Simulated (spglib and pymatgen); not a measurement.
An unreduced description of a crystal follows.

```cif
data_Ce5Ge8Mg8
_chemical_formula_sum 'Ce5 Ge8 Mg8'
_space_group_name_H-M_alt 'P 1'
_space_group_IT_number 1
_cell_length_a 8.50460
_cell_length_b 20.53784
_cell_length_c 4.58936
_cell_angle_alpha 90.000
_cell_angle_beta 105.653
_cell_angle_gamma 42.413
loop_
_space_group_symop_operation_xyz
  'x, y, z'
loop_
_atom_site_label
_atom_site_type_symbol
_atom_site_fract_x
_atom_site_fract_y
_atom_site_fract_z
_atom_site_occupancy
Ce1 Ce 0.14138 0.28055 0.81094 1
Ce2 Ce 0.10798 0.09755 0.79424 1
Ce3 Ce 0.74318 0.97075 0.11184 1
Ce4 Ce 0.42558 0.53415 0.95304 1
Ce5 Ce 0.70978 0.78775 0.09514 1
Ge1 Ge 0.14638 0.89705 0.81344 1
Ge2 Ge 0.24598 0.68155 0.36324 1
Ge3 Ge 0.53238 0.94485 0.50644 1
Ge4 Ge 0.60518 0.38675 0.54284 1
Ge5 Ge 0.31878 0.12345 0.39964 1
Ge6 Ge 0.88558 0.64585 0.68304 1
Ge7 Ge 0.70478 0.17125 0.09264 1
Ge8 Ge 0.96558 0.42245 0.22304 1
Mg1 Mg 0.45558 0.30395 0.46804 1
Mg2 Mg 0.77818 0.53695 0.62934 1
Mg3 Mg 0.07298 0.53135 0.27674 1
Mg4 Mg 0.68938 0.10235 0.58494 1
Mg5 Mg 0.06698 0.78545 0.77374 1
Mg6 Mg 0.78418 0.28285 0.13234 1
Mg7 Mg 0.16178 0.96595 0.32114 1
Mg8 Mg 0.39558 0.76435 0.43804 1
```

Problem. What is the symmetry of this crystal? Give space group, standard cell and sites.

Solution. Monoclinic, point group 2/m, Pearson symbol mS42; the primitive cell holds 21 atoms. Sites, in one of the equivalent choices of origin:

Space group C2/m (No. 12); a = 16.3784 Å, b = 4.5894 Å, c = 13.1995 Å, α = 90.00°, β = 92.74°, γ = 90.00°

```csv
atom,site,symmetry,x,y,z
Ce,4i,m,0.1043,0.0000,0.7464
Ce,4i,m,0.0954,0.0000,0.4366
Ce,2b,2/m,0.0000,0.5000,0.0000
Mg,4i,m,0.1791,0.0000,0.0028
Mg,4i,m,0.2152,0.0000,0.2302
Mg,4i,m,0.2999,0.0000,0.4318
Mg,4i,m,0.0720,0.5000,0.2513
Ge,4i,m,0.0576,0.0000,0.1474
Ge,4i,m,0.2767,0.0000,0.6371
Ge,4i,m,0.3417,0.0000,0.1117
Ge,4i,m,0.4641,0.0000,0.4107
```

Coordinates from mp-1192858 of the Materials Project (computed, not measured). (spglib and pymatgen; tolerance 0.01 Å.)
